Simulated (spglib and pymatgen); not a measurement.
This cell was written in a non-standard basis with a shifted origin.

```yaml
crystal:
  lattice:
    - [0.00000, -4.69490, 0.00000]
    - [-4.69490, -4.69490, 4.69490]
    - [0.00000, 0.00000, -4.69490]
  atoms:
    - { symbol: Ce, position: [0.24670, 0.63247, 0.53123] }
    - { symbol: In, position: [0.24670, 0.13247, 0.03123] }
    - { symbol: In, position: [0.74670, 0.63247, 0.03123] }
    - { symbol: In, position: [0.74670, 0.13247, 0.53123] }
```

Task: Find the space group, the conventional cell and the occupied Wyckoff positions.

Result: Cubic, point group m-3m, Pearson symbol cP4, Cu3Au type structure; the primitive cell holds 4 atoms. Sites, in one of the equivalent choices of origin:

Space group Pm-3m (No. 221); a = 4.695 Å, b = 4.695 Å, c = 4.695 Å, α = 90.00°, β = 90.00°, γ = 90.00°

```json
[
 {"atom": "Ce", "site": "1a", "symmetry": "m-3m", "x": "0.0000", "y": "0.0000", "z": "0.0000"},
 {"atom": "In", "site": "3c", "symmetry": "4/mm.m", "x": "0.0000", "y": "0.5000", "z": "0.5000"}
]
```

Coordinates from mp-20369 of the Materials Project (computed, not measured). (spglib and pymatgen; tolerance 0.01 Å.)
